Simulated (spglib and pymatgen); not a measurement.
**BaAlGe: a form to analyse**

```cif
data_AlBaGe
_chemical_formula_sum 'Ba1 Al1 Ge1'
_space_group_name_H-M_alt 'P-6m2'
_space_group_IT_number 187
_space_group_name_Hall 'P -6 2'
_cell_length_a 4.35262
_cell_length_b 4.35262
_cell_length_c 5.22777
_cell_angle_alpha 90.000
_cell_angle_beta 90.000
_cell_angle_gamma 120.000
loop_
_atom_site_label
_atom_site_type_symbol
_atom_site_symmetry_multiplicity
_atom_site_Wyckoff_symbol
_atom_site_fract_x
_atom_site_fract_y
_atom_site_fract_z
_atom_site_occupancy
Ba1 Ba 1 a 0.00000 0.00000 0.00000 1
Al1 Al 1 f 0.66667 0.33333 0.50000 1
Ge1 Ge 1 d 0.33333 0.66667 0.50000 1
```

Problem. Which lines does a powder of this crystal give with Fe Kα radiation (λ = 1.93735 Å)?

Solution. Simulated powder pattern, Fe Kα, λ = 1.93735 Å (kinematic, ideal powder, no thermal factors, no anomalous dispersion; the 30 strongest lines at most, above 1 %, up to 2θ = 90°):

| 2θ (°) | I/Imax (%) | hkl |
|---|---|---|
| 21.36 | 1.3 | (0001) |
| 29.78 | 20 | (1 0 -1 0) |
| 36.94 | 100 | (1 0 -1 1) |
| 43.50 | 17 | (0002) |
| 52.86 | 29 | (1 1 -2 0) |
| 53.61 | 8.3 | (1 0 -1 2) |
| 61.86 | 2.7 | (2 0 -2 0) |
| 66.23 | 19 | (2 0 -2 1) |
| 70.79 | 25 | (1 1 -2 2) |
| 75.53 | 13 | (1 0 -1 3) |
| 78.64 | 2.9 | (2 0 -2 2) |
| 85.67 | 2.4 | (2 1 -3 0) |
| 89.61 | 19 | (2 1 -3 1) |

Structure: Materials Project mp-13272, relaxed with DFT. By spglib and pymatgen, symprec 0.01 Å.
